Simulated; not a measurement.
**Converging the k-point mesh: MnS (R3m, 4 atoms in the cell)**

```xyz
4
Lattice="5.2461 2.6231 2.6231 2.6231 5.2461 2.6231 2.6231 2.6231 5.2461" Properties=species:S:1:pos:R:3 pbc="T T T"
Mn     0.0289     0.0289     0.0289
Mn     5.2461     5.2461     5.2461
S      2.6231     2.6231     2.6231
S      7.8692     7.8692     7.8692
```
Moments meant for the start (each program seeds them in its own way; μB, in the order of the atoms Mn Mn S S): 5.0 -5.0 0.0 0.0.

Computed with PBE (plane waves, PAW).

Base settings: basis.ecutwfc = 420 eV; kpoints.mp_grid.grid = 8 8 8; hamiltonian.xc = pbe; hamiltonian.pseudopotentials = {kind: paw} (the program's default PAW files); magnetization.spin_polarized = true; scf.occupations.method = fermi_dirac; scf.occupations.width = 0.02 eV.

The second cell is the first with its lattice scaled by 0.98.

Only quantities that move along the ladder and can be compared are tabulated.

The starting cell has typed, rounded lattice constants, without a prior relaxation at this level. Its lattice was rescaled by up to half a per cent. One atom was moved a little off its site on purpose. The magnetic order is the one reached from the typed start; others were not searched systematically. In the base run, with a pressure of about -4 GPa the cell is away from its equilibrium volume at this level. The program's pressure includes its estimate of the finite-basis (Pulay) stress.

```tsv
kpoints.mp_grid.grid	free energy less the last step's (meV/atom)	energy of the compressed cell less the first (meV/atom)	pressure (GPa)	largest difference of a force vector from the last step's (eV/Å)	gap on the mesh (eV)
2 2 2	232.12	-7.99	-3.19	0.065	0.882
3 3 3	31.13	-15.42	-4.27	0.004	1.225
4 4 4	10.79	-15.14	-4.27	0.002	0.937
5 5 5	3.31	-16.26	-4.41	0.001	1.054
6 6 6	1.20	-16.60	-4.46	0.000	0.942
7 7 7	0.42	-16.76	-4.48	0.000	1.002
8 8 8	0.17	-16.82	-4.48	0.000	0.943
9 9 9	0.07	-16.84	-4.49	0.000	0.979
10 10 10	0.03	-16.86	-4.49	0.000	0.943
11 11 11	0.01	-16.87	-4.49	0.000	0.967
12 12 12	0.01	-16.87	-4.49	0.000	0.943
13 13 13	0.00	-16.87	-4.49	0.000	0.960
17 17 17	0.00	-16.88	-4.49	0.000	0.953
18 18 18	0.00	-16.88	-4.49	0.000	0.943
22 22 22	0.00	-16.88	-4.49	0.000	0.943
```

Coarsest kpoints.mp_grid.grid that holds the forces within 0.02 eV/Å of the last step, with all finer ones: 3 3 3; the step before is off by 0.065 eV/Å.

Coarsest kpoints.mp_grid.grid that holds the energy of the compressed cell less the first within 0.5 meV/atom of the last step, with all finer ones: 6 6 6; the step before is off by 0.61 meV/atom.

The energy difference between the two cells stays within 1 meV/atom of the last step's from 5 5 5 on, the total only from 7 7 7 on: much of the error is common to both cells and cancels.

The gap on the mesh jumps up and down from mesh to mesh; it is no smooth measure of convergence.

Keys are those of the program.
